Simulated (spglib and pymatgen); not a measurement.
## Al2ZnSe4 in Fd-3m

Space group Fd-3m, origin choice 1 (No. 227); a = 10.5655 Å, b = 10.5655 Å, c = 10.5655 Å, α = 90.00°, β = 90.00°, γ = 90.00°

```json
[
 {"atom": "Al", "site": "16d", "symmetry": ".-3m", "x": "0.6250", "y": "0.6250", "z": "0.6250"},
 {"atom": "Zn", "site": "8a", "symmetry": "-43m", "x": "0.0000", "y": "0.0000", "z": "0.0000"},
 {"atom": "Se", "site": "32e", "symmetry": ".3m", "x": "0.3840", "y": "0.3840", "z": "0.3840"}
]
```

Do the factor-group analysis of the Γ-point phonons.

Point group m-3m, 14 atoms in the primitive cell, 42 modes. Γ = A1g + Eg + T1g + 3T2g + 2A2u + 2Eu + 5T1u + 2T2u. Acoustic: T1u. IR active: 4T1u. Raman active: A1g + Eg + 3T2g. Silent: T1g + 2A2u + 2Eu + 2T2u. (Labels as in phonopy's character tables, standard setting.)

Coordinates from mp-1104860 of the Materials Project (computed, not measured). By spglib and pymatgen, symprec 0.01 Å.
